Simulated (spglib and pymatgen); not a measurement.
Space group I-4m2 (No. 119); a = b = 7.385 Å, c = 6.476 Å, α = β = γ = 90.00°

```json
[
 {"atom": "Sm", "site": "2d", "symmetry": "-4m2", "x": "0.5000", "y": "0.0000", "z": "0.2500"},
 {"atom": "V", "site": "2c", "symmetry": "-4m2", "x": "0.0000", "y": "0.5000", "z": "0.2500"},
 {"atom": "V", "site": "2b", "symmetry": "-4m2", "x": "0.0000", "y": "0.0000", "z": "0.5000"},
 {"atom": "Bi", "site": "2a", "symmetry": "-4m2", "x": "0.0000", "y": "0.0000", "z": "0.0000"},
 {"atom": "O", "site": "8i", "symmetry": ".m.", "x": "0.0000", "y": "0.3199", "z": "0.0760"},
 {"atom": "O", "site": "8i", "symmetry": ".m.", "x": "0.1828", "y": "0.0000", "z": "0.3289"}
]
```

In the conventional cell, repeated periodically, the V atom at (0.0000, 0.0000, 0.5000) of the first cell is removed; no atom relaxes.

Problem. Give the symmetry of the changed crystal and its independent sites.

Solution. Tetragonal, point group -42m (order 8, from 8), Pearson symbol tP23. Sites in one of the equivalent settings:

Space group P-4m2 (No. 115); a = b = 7.385 Å, c = 6.476 Å, α = β = γ = 90.00°

```csv
atom,site,symmetry,x,y,z
Sm,2g,2mm.,0.5000,0.0000,0.2500
V,2g,2mm.,0.0000,0.5000,0.2500
Bi,1a,-4m2,0.0000,0.0000,0.0000
O,4k,.m.,0.1801,0.5000,0.4240
O,4j,.m.,0.0000,0.3199,0.0760
O,4k,.m.,0.5000,0.3172,0.1711
O,4j,.m.,0.1828,0.0000,0.3289
V,1b,-4m2,0.5000,0.5000,0.0000
Bi,1c,-4m2,0.5000,0.5000,0.5000
```

The structure is the DFT-relaxed one (GGA, GGA+U or r2SCAN) of Materials Project entry mp-1218963. (spglib and pymatgen; tolerance 0.01 Å.)
